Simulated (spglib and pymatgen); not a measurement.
Space group P4/mmm (No. 123); a = 11.883 Å, b = 11.883 Å, c = 3.993 Å, α = 90.00°, β = 90.00°, γ = 90.00°

```
atom  site  symmetry       x       y       z
----  ----  --------  ------  ------  ------
Dy      4n      m2m.  0.2516  0.5000  0.0000
Dy      1a     4/mmm  0.0000  0.0000  0.0000
Mg      4j      m.2m  0.2022  0.2022  0.0000
Mg      1d     4/mmm  0.5000  0.5000  0.5000
Al      8q       m..  0.1123  0.3729  0.5000
Al      4k      m.2m  0.3318  0.3318  0.5000
Fe      4l      m2m.  0.0000  0.3051  0.0000
Si      4m      m2m.  0.0000  0.1878  0.5000
Si      2f      mmm.  0.0000  0.5000  0.0000
```

Problem. Compute the powder pattern for Cu Kα radiation (λ = 1.54184 Å).

Solution. Simulated powder pattern, Cu Kα, λ = 1.54184 Å (kinematic, ideal powder, no thermal factors, no anomalous dispersion; the 30 strongest lines at most, above 1 %, up to 2θ = 90°):

```json
[
 {"2θ (°)": "14.91", "d (Å)": "5.942", "I/Imax (%)": "8.5", "hkl": "(200)"},
 {"2θ (°)": "16.68", "d (Å)": "5.314", "I/Imax (%)": "39", "hkl": "(210)"},
 {"2θ (°)": "21.15", "d (Å)": "4.201", "I/Imax (%)": "47", "hkl": "(220)"},
 {"2θ (°)": "22.26", "d (Å)": "3.993", "I/Imax (%)": "34", "hkl": "(001)"},
 {"2θ (°)": "27.05", "d (Å)": "3.296", "I/Imax (%)": "26", "hkl": "(320)"},
 {"2θ (°)": "27.95", "d (Å)": "3.192", "I/Imax (%)": "37", "hkl": "(211)"},
 {"2θ (°)": "30.08", "d (Å)": "2.971", "I/Imax (%)": "46", "hkl": "(400)"},
 {"2θ (°)": "30.89", "d (Å)": "2.894", "I/Imax (%)": "30", "hkl": "(221)"},
 {"2θ (°)": "35.31", "d (Å)": "2.542", "I/Imax (%)": "87", "hkl": "(321)"},
 {"2θ (°)": "37.74", "d (Å)": "2.384", "I/Imax (%)": "100", "hkl": "(401)"},
 {"2θ (°)": "39.29", "d (Å)": "2.293", "I/Imax (%)": "9.8", "hkl": "(331)"},
 {"2θ (°)": "43.06", "d (Å)": "2.101", "I/Imax (%)": "32", "hkl": "(440)"},
 {"2θ (°)": "45.43", "d (Å)": "1.997", "I/Imax (%)": "27", "hkl": "(002)"},
 {"2θ (°)": "46.48", "d (Å)": "1.954", "I/Imax (%)": "10", "hkl": "(610)"},
 {"2θ (°)": "48.45", "d (Å)": "1.879", "I/Imax (%)": "8.6", "hkl": "(620)"},
 {"2θ (°)": "49.00", "d (Å)": "1.859", "I/Imax (%)": "14", "hkl": "(441)"},
 {"2θ (°)": "50.62", "d (Å)": "1.803", "I/Imax (%)": "9.2", "hkl": "(222)"},
 {"2θ (°)": "51.59", "d (Å)": "1.771", "I/Imax (%)": "12", "hkl": "(630)"},
 {"2θ (°)": "52.12", "d (Å)": "1.755", "I/Imax (%)": "12", "hkl": "(611)"},
 {"2θ (°)": "53.67", "d (Å)": "1.708", "I/Imax (%)": "8.4", "hkl": "(322)"},
 {"2θ (°)": "53.93", "d (Å)": "1.700", "I/Imax (%)": "9.9", "hkl": "(621)"},
 {"2θ (°)": "55.45", "d (Å)": "1.657", "I/Imax (%)": "16", "hkl": "(402)"},
 {"2θ (°)": "56.86", "d (Å)": "1.619", "I/Imax (%)": "15", "hkl": "(631)"},
 {"2θ (°)": "61.36", "d (Å)": "1.511", "I/Imax (%)": "13", "hkl": "(721)"},
 {"2θ (°)": "64.38", "d (Å)": "1.447", "I/Imax (%)": "19", "hkl": "(442)"},
 {"2θ (°)": "71.15", "d (Å)": "1.325", "I/Imax (%)": "8.9", "hkl": "(632)"},
 {"2θ (°)": "75.40", "d (Å)": "1.261", "I/Imax (%)": "16", "hkl": "(841)"},
 {"2θ (°)": "77.31", "d (Å)": "1.234", "I/Imax (%)": "8.7", "hkl": "(323)"},
 {"2θ (°)": "77.88", "d (Å)": "1.227", "I/Imax (%)": "10", "hkl": "(761)+(921)"},
 {"2θ (°)": "78.79", "d (Å)": "1.215", "I/Imax (%)": "11", "hkl": "(403)"}
]
```

Coordinates from mp-1200833 of the Materials Project (computed, not measured). By spglib and pymatgen, symprec 0.01 Å.
